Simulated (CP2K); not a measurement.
Worked example: relaxation of cell and atoms of In₂AgTe₃Br (P4/mmm, 7 atoms in the cell) in CP2K.

Method of the run: LDA (Pade form), GPW, DZVP-MOLOPT-SR-GTH basis, GTH-PADE potentials (GTH_POTENTIALS) in CP2K.

```
In2AgTe3Br
1.0
    4.30071     0.00000     0.00000
    0.00000     4.30071     0.00000
    0.00000     0.00000    11.70547
In Ag Te Br
2 1 3 1
Direct
  0.50000   0.50000   0.73581
  0.50000   0.50000   0.26419
  0.00000   0.00000   0.00000
  0.00000   0.00000   0.76041
  0.00000   0.00000   0.23959
  0.50000   0.50000   0.00000
  0.50000   0.50000   0.50000
```

Reference input (self-consistent single point, DFT LDA (Pade form), GPW, DZVP-MOLOPT-SR-GTH basis, GTH-PADE potentials (GTH_POTENTIALS)): CUTOFF = 500 Ry; REL_CUTOFF = 60 Ry; SMEAR/METHOD = MARZARI_VANDERBILT; SIGMA = 0.1 eV; KPOINTS/SCHEME = MONKHORST-PACK 5 5 2; GAMMA_CENTERED = T; XC_FUNCTIONAL = PADE; In/BASIS_SET = DZVP-MOLOPT-SR-GTH-q13; In/POTENTIAL = GTH-PADE-q13; Ag/BASIS_SET = DZVP-MOLOPT-SR-GTH-q11; Ag/POTENTIAL = GTH-PADE-q11; Te/BASIS_SET = DZVP-MOLOPT-SR-GTH-q6. This run's input differs from it in these lines:

```diff
@@ -2,3 +2,3 @@
   PROJECT run
-  RUN_TYPE ENERGY_FORCE
+  RUN_TYPE CELL_OPT
   PRINT_LEVEL LOW
@@ -14,5 +14,6 @@
       EPS_DEFAULT 1E-11
+      EXTRAPOLATION USE_GUESS
     &END QS
     &MGRID
-      CUTOFF 500
+      CUTOFF 300
       REL_CUTOFF 60
@@ -22,3 +23,3 @@
       SCF_GUESS ATOMIC
-      EPS_SCF 1E-6
+      EPS_SCF 1E-7
       MAX_SCF 100
@@ -102,2 +103,20 @@
 &END FORCE_EVAL
+&MOTION
+  &CELL_OPT
+    OPTIMIZER BFGS
+    MAX_ITER 60
+    MAX_FORCE 4E-4
+    RMS_FORCE 3E-4
+    EXTERNAL_PRESSURE [GPa] 0
+    PRESSURE_TOLERANCE [bar] 200
+  &END CELL_OPT
+  &PRINT
+    &CELL ON
+    &END CELL
+    &RESTART OFF
+    &END RESTART
+    &RESTART_HISTORY OFF
+    &END RESTART_HISTORY
+  &END PRINT
+&END MOTION
```

Output (repeated stretches shortened):

```
 SCF WAVEFUNCTION OPTIMIZATION

  Step     Update method      Time    Convergence         Total energy    Change
     1 NoMix/Diag. 0.20E+00      -     0.66512721      -188.1795107863 -1.88E+02
     2 Broy./Diag. 0.20E+00      -     0.15289598      -189.9967163093 -1.82E+00
     3 Broy./Diag. 0.20E+00      -     0.15297934      -189.0624024226  9.34E-01
     4 Broy./Diag. 0.20E+00      -     0.13973497      -188.2421213842  8.20E-01
     5 Broy./Diag. 0.20E+00      -     0.03944606      -187.9825135312  2.60E-01
     6 Broy./Diag. 0.20E+00      -     0.04355573      -188.0400527824 -5.75E-02
   [... 13 lines left out ...]
    20 Broy./Diag. 0.20E+00      -     0.00000098      -187.9581471628  1.12E-06
    21 Broy./Diag. 0.20E+00      -     0.00000025      -187.9581481051 -9.42E-07
    22 Broy./Diag. 0.20E+00      -     0.00000037      -187.9581478424  2.63E-07
    23 Broy./Diag. 0.20E+00      -     0.00000003      -187.9581477187  1.24E-07
  *** SCF run converged in    23 steps ***

  Overlap energy of the core charge distribution:               0.00000000157963
  Self energy of the core charge distribution:               -320.41529238891866
  Core Hamiltonian energy:                                     92.50745148470207
  Hartree energy:                                              68.17279389405054
  Exchange-correlation energy:                                -28.22258951044020
  Smearing free energy correction:                             -0.00051119959095
  Fermi energy:                                                 0.14060355110391

  Total energy:                                              -187.95814771867296

 ENERGY| Total FORCE_EVAL ( QS ) energy [hartree]           -187.958147885189817

 FORCES| Atomic forces [hartree/bohr]
   [... lines left out ...]
  Fermi energy:                                                 0.14242873423136
  Total energy:                                              -187.95888526787445
 OPT| Pressure deviation [bar]                                 -30497.5023129374
 OPT| Pressure tolerance [bar]                                    200.0000000000
 OPT| Pressure is converged                                                   NO
  Fermi energy:                                                 0.17135337774235
  Total energy:                                              -187.96405108032030
 OPT| Pressure deviation [bar]                                     -0.3764316810
 OPT| Pressure tolerance [bar]                                    200.0000000000
 OPT| Pressure is converged                                                  YES
   [... lines left out ...]
  Exchange-correlation energy:                                -28.34474121870248
  Smearing free energy correction:                             -0.00036703839050
  Fermi energy:                                                 0.17135337774235

  Total energy:                                              -187.96405108032030

 ENERGY| Total FORCE_EVAL ( QS ) energy [hartree]           -187.964051080320303
```

The run converged. 

Summary of the result:
| Quantity | Result |
|---|---|
| Free energy E − TS | -5114.7624 eV |
| Fermi level (on the code's own zero) | 4.66 eV |
| Pressure | 0.00 GPa |
| Final cell | a = 4.2059 Å, b = 4.2059 Å, c = 11.3488 Å, α = 90.00°, β = 90.00°, γ = 90.00° |
| Final volume per atom | 28.68 Å³ |
| Relaxation steps | 27 |

The starting cell comes from a database of computed structures (which also holds hypothetical and non-ambient phases and stackings), without a prior relaxation at this level. Values carry the incompleteness of an atom-centred basis. The run gives no clean gap (levels at the Fermi energy touch, overlap or are partly filled at this smearing), which alone does not show that the compound is a metal.

Cost on one core of a shared machine: roughly 30 min.
